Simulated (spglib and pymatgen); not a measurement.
## Cu2As: one structure

This cell was written in a non-standard basis with a shifted origin.

```
Cu2As
1.0
    3.77357     3.77357    -5.87938
    3.77357     3.77357     5.87938
    3.77357     0.00000     5.87938
As Cu
4 8
Direct
  0.29747   0.34546   0.37570
  0.79747   0.84546   0.37570
  0.83446   0.30847   0.37570
  0.33446   0.80847   0.37570
  0.54098   0.60195   0.37570
  0.44096   0.70197   0.87570
  0.69096   0.95197   0.87570
  0.59094   0.05199   0.37570
  0.94096   0.20197   0.87570
  0.04098   0.10195   0.37570
  0.09094   0.55199   0.37570
  0.19096   0.45197   0.87570
```

Task: Reduce this cell to its standard setting and name the space group.

Result: Tetragonal, point group 4/mmm, Pearson symbol tP6; the primitive cell holds 6 atoms. Sites, in one of the equivalent choices of origin:

Space group P4/nmm, origin choice 1 (No. 129); a = 3.774 Å, b = 3.774 Å, c = 5.879 Å, α = 90.00°, β = 90.00°, γ = 90.00°

```tsv
atom	site	symmetry	x	y	z
Cu	2a	-4m2	0.0000	0.0000	0.0000
Cu	2c	4mm	0.5000	0.0000	0.3000
As	2c	4mm	0.0000	0.5000	0.2870
```

Coordinates from mp-7474 of the Materials Project (computed, not measured). By spglib and pymatgen, symprec 0.01 Å.
